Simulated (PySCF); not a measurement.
Gas-phase reaction: Ti(OH)₄ + 2 HF + 4 FO ⇌ TiO₂ + 6 HOF

Method: PySCF energies plus ideal-gas RRHO corrections (1 bar). † marks an energy on the PBE0/def2-TZVP geometry and frequencies; other levels use their own. 6-31G* has spherical d functions here. Open shells (unrestricted): FO (multiplicity 2, electronic degeneracy 4); the rest are closed-shell singlets. Spin-orbit splitting is ignored; it lowers the true energy and changes the entropy of FO. B3LYP is the form with VWN-RPA correlation. Ti(OH)₄: computed as isolated molecules; such fragments, hydroxides, amides, oligomers or adducts are transient or little studied in the gas. The harmonic model lacks anharmonicity and excited electronic states, which grow with temperature; levels with a mode under 35 cm⁻¹ are left out.

ΔH° and ΔS° at 298 K: B3LYP/6-31G* 558 kJ, 39 J/K; B3LYP/def2-TZVP† 599 kJ, 33 J/K; BLYP/def2-TZVP† 537 kJ, 33 J/K.

With the heat capacities included, give log10 K (1 bar) at 600, 1000, 1200, 1400, 1600 K from B3LYP/6-31G*, B3LYP/def2-TZVP†, BLYP/def2-TZVP†.


```csv
T (K),B3LYP/6-31G*,B3LYP/def2-TZVP†,BLYP/def2-TZVP†
600,-47.1,-51.0,-45.6
1000,-28.5,-31.0,-27.8
1200,-24.0,-26.2,-23.5
1400,-20.8,-22.7,-20.4
1600,-18.5,-20.2,-18.2
```
